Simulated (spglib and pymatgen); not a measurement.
Ca$_{3}$CdO$_{4}$ structure problem

Space group Cmmm (No. 65); a = 6.7344 Å, b = 9.5584 Å, c = 3.3923 Å, α = β = γ = 90.00°

| atom | site | symmetry | x | y | z |
|---|---|---|---|---|---|
| Ca | 2b | mmm | 0.0000 | 0.5000 | 0.0000 |
| Ca | 4f | ..2/m | 0.2500 | 0.2500 | 0.5000 |
| Cd | 2a | mmm | 0.0000 | 0.0000 | 0.0000 |
| O | 4i | m2m | 0.0000 | 0.2526 | 0.0000 |
| O | 4h | 2mm | 0.2473 | 0.5000 | 0.5000 |

Problem. List the spots of the zero-order Laue zone for the beam along [210].

Solution. one of each Friedel pair, out to 0.88 1/Å (kinematic intensities, thin crystal, no double diffraction; above 0.5 % of the strongest):

```json
[
 {"hkl": "001", "g (1/Å)": "0.295", "d (Å)": "3.392", "I (%)": "1.6"},
 {"hkl": "2 -4 0", "g (1/Å)": "0.513", "d (Å)": "1.949", "I (%)": "1.6"},
 {"hkl": "002", "g (1/Å)": "0.590", "d (Å)": "1.696", "I (%)": "100"},
 {"hkl": "2 -4 1", "g (1/Å)": "0.592", "d (Å)": "1.690", "I (%)": "99"},
 {"hkl": "2 -4 -1", "g (1/Å)": "0.592", "d (Å)": "1.690", "I (%)": "99"},
 {"hkl": "2 -4 2", "g (1/Å)": "0.782", "d (Å)": "1.279", "I (%)": "0.9"},
 {"hkl": "2 -4 -2", "g (1/Å)": "0.782", "d (Å)": "1.279", "I (%)": "0.9"},
 {"hkl": "003", "g (1/Å)": "0.884", "d (Å)": "1.131", "I (%)": "0.7"}
]
```

Structure: Materials Project mp-755287, relaxed with DFT. Analysis: spglib and pymatgen, 0.01 Å.
